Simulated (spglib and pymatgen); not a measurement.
TbBr3 in P6₃/mmc

Space group P6₃/mmc (No. 194); a = b = 9.9823 Å, c = 3.7595 Å, α = β = 90.00°, γ = 120.00°

```csv
atom,site,symmetry,x,y,z
Tb,2d,-6m2,0.6667,0.3333,0.2500
Br,6h,mm2,0.2112,0.4225,0.2500
```

All Br atoms are moved by 0.15 Å along [100], the rest is kept.

Task: What space group results, and how do the sites split?

Result: Orthorhombic, point group mm2 (order 4, from 24), Pearson symbol oS16. Geometry alone; nothing is said of energy. Sites in one of the equivalent settings:

Space group Ama2 (No. 40); a = 3.759 Å, b = 17.290 Å, c = 9.982 Å, α = 90.00°, β = 90.00°, γ = 90.00°

```json
[
 {"atom": "Tb", "site": "4b", "symmetry": "m..", "x": "0.2500", "y": "0.3333", "z": "0.0000"},
 {"atom": "Br", "site": "4b", "symmetry": "m..", "x": "0.7500", "y": "0.2112", "z": "0.0150"},
 {"atom": "Br", "site": "4b", "symmetry": "m..", "x": "0.2500", "y": "0.1056", "z": "0.6982"},
 {"atom": "Br", "site": "4b", "symmetry": "m..", "x": "0.2500", "y": "0.1056", "z": "0.3319"}
]
```

The structure is the DFT-relaxed one (GGA, GGA+U or r2SCAN) of Materials Project entry mp-863746. Analysis: spglib and pymatgen, 0.01 Å.
